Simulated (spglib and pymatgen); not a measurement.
## LiSbS: one structure

Here is the system:

```
CELL_PARAMETERS angstrom
      6.23944     0.00000     0.00000
      0.00000     7.29865     0.00000
      0.00000     0.00000     6.22033
ATOMIC_POSITIONS crystal
  Li 0.75108 0.99584 0.34946
  Li 0.24892 0.00416 0.84946
  Li 0.74892 0.99584 0.84946
  Li 0.25108 0.00416 0.34946
  Sb 0.00795 0.51392 0.05599
  Sb 0.99205 0.48608 0.55599
  Sb 0.49205 0.51392 0.55599
  Sb 0.50795 0.48608 0.05599
  S  0.99736 0.15171 0.59674
  S  0.00264 0.84829 0.09674
  S  0.50264 0.15171 0.09674
  S  0.49736 0.84829 0.59674
```

Task: Find the space group, the conventional cell and the occupied Wyckoff positions.

Result: Orthorhombic, point group mm2, Pearson symbol oP12; the primitive cell holds 12 atoms. Sites, in one of the equivalent choices of origin:

Space group Pca2₁ (No. 29); a = 6.239 Å, b = 7.299 Å, c = 6.220 Å, α = β = γ = 90.00°

```csv
atom,site,symmetry,x,y,z
Li,4a,1,0.2511,0.0042,0.3495
Sb,4a,1,0.0080,0.5139,0.0560
S,4a,1,0.5026,0.1517,0.0967
```

Structure: Materials Project mp-1176579, relaxed with DFT. Worked out with spglib and pymatgen to 0.01 Å.
